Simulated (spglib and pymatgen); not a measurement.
## La₃Ni₃Bi₄ in I-43d

Space group I-43d (No. 220); a = b = c = 9.954 Å, α = β = γ = 90.00°

```tsv
atom	site	symmetry	x	y	z
La	12b	-4..	0.1250	0.5000	0.2500
Ni	12a	-4..	0.0000	0.2500	0.3750
Bi	16c	.3.	0.1748	0.1748	0.1748
```

Task: List all atoms of the conventional cell.

Result: 40 atoms, in fractional coordinates:

```tsv
atom	x	y	z
La	0.0000	0.2500	0.8750
La	0.0000	0.7500	0.6250
La	0.1250	0.5000	0.2500
La	0.2500	0.1250	0.5000
La	0.2500	0.8750	0.0000
La	0.3750	0.5000	0.7500
La	0.5000	0.2500	0.1250
La	0.5000	0.7500	0.3750
La	0.6250	0.0000	0.7500
La	0.7500	0.3750	0.5000
La	0.7500	0.6250	0.0000
La	0.8750	0.0000	0.2500
Ni	0.0000	0.2500	0.3750
Ni	0.0000	0.7500	0.1250
Ni	0.1250	0.0000	0.7500
Ni	0.2500	0.3750	0.0000
Ni	0.2500	0.6250	0.5000
Ni	0.3750	0.0000	0.2500
Ni	0.5000	0.2500	0.6250
Ni	0.5000	0.7500	0.8750
Ni	0.6250	0.5000	0.2500
Ni	0.7500	0.1250	0.0000
Ni	0.7500	0.8750	0.5000
Ni	0.8750	0.5000	0.7500
Bi	0.0752	0.4248	0.5752
Bi	0.0752	0.5752	0.9248
Bi	0.1748	0.1748	0.1748
Bi	0.1748	0.8252	0.3252
Bi	0.3252	0.1748	0.8252
Bi	0.3252	0.8252	0.6748
Bi	0.4248	0.4248	0.4248
Bi	0.4248	0.5752	0.0752
Bi	0.5752	0.0752	0.4248
Bi	0.5752	0.9248	0.0752
Bi	0.6748	0.3252	0.8252
Bi	0.6748	0.6748	0.6748
Bi	0.8252	0.3252	0.1748
Bi	0.8252	0.6748	0.3252
Bi	0.9248	0.0752	0.5752
Bi	0.9248	0.9248	0.9248
```

The structure is the DFT-relaxed one (GGA, GGA+U or r2SCAN) of Materials Project entry mp-1211407. (spglib and pymatgen; tolerance 0.01 Å.)
